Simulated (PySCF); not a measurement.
Gas-phase reaction: N2 + 2 SiH4 = 2 HSiNH2 + H2

Energies from PySCF (xtb for GFN2), thermal terms from the rigid-rotor harmonic-oscillator model, ideal gas at 1 bar. † marks an energy on the PBE0/def2-TZVP geometry and frequencies; other levels use their own. 6-31G* has spherical d functions here. All species are closed-shell singlets. B3LYP is the form with VWN-RPA correlation. HSiNH2: computed as isolated molecules; such fragments, hydroxides, amides, oligomers or adducts are transient or little studied in the gas.

GFN2-xTB gives ΔH°(298 K) = 142 kJ.

Problem. What do B3LYP/6-31G*, PBE0/def2-SVP†, B3LYP/def2-TZVP† give?

Solution. B3LYP/6-31G*: 179 kJ; PBE0/def2-SVP†: 163 kJ; B3LYP/def2-TZVP†: 161 kJ. For scale, ΔH°(298 K) is 142 kJ at this level, 150 kJ at ωB97M-V/def2-TZVP†, and runs from 87 to 266 kJ over the 20 levels computed († marks an energy on the PBE0/def2-TZVP geometry).
